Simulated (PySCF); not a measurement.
Gas-phase reaction: 3 Sn(CH3)4 → 3 SnH4 + 4 C3H4 (cyclic) + 4 H2

Method: PySCF energies plus ideal-gas RRHO corrections (1 bar). † marks an energy on the PBE0/def2-TZVP geometry and frequencies. MP2 freezes the core. All species are closed-shell singlets. B3LYP is the form with VWN-RPA correlation. Sn: scalar-relativistic def2 core potential, no spin-orbit coupling. MP2 isn't extrapolated to the basis-set limit; its ΔH°(298 K) is 1566.7 kJ in def2-SVP and 1726.5 kJ in def2-TZVPP. The harmonic model lacks anharmonicity and excited electronic states, which grow with temperature; levels with a mode under 35 cm⁻¹ are left out. Internal rotation in Sn(CH3)4 is treated as a harmonic vibration of one conformer, which makes the entropy rough.

| level | ΔE electronic, kJ | ΔH°(298 K), kJ | ΔS°(298 K), J/K | ΔG°(800 K), kJ |
|---|---|---|---|---|
| B3LYP/def2-TZVP† | 1733 | 1524 | 944 | 771 |
| HF/def2-TZVP† | 1727 | 1518 | 944 | 766 |
| M06-2X/def2-TZVP† | 1841 | 1632 | 944 | 880 |
| MP2/def2-SVP† | 1776 | 1567 | 944 | 814 |
| PBE/def2-TZVP† | 1766 | 1557 | 944 | 805 |
| PBE0/def2-SVP† | 1803 | 1594 | 944 | 842 |
| r2SCAN/def2-TZVP† | 1843 | 1633 | 944 | 881 |
| LDA/def2-TZVP† | 1919 | 1710 | 944 | 958 |
ΔH° is lowest at HF/def2-TZVP† and highest at LDA/def2-TZVP†. No reference value is set beside these.
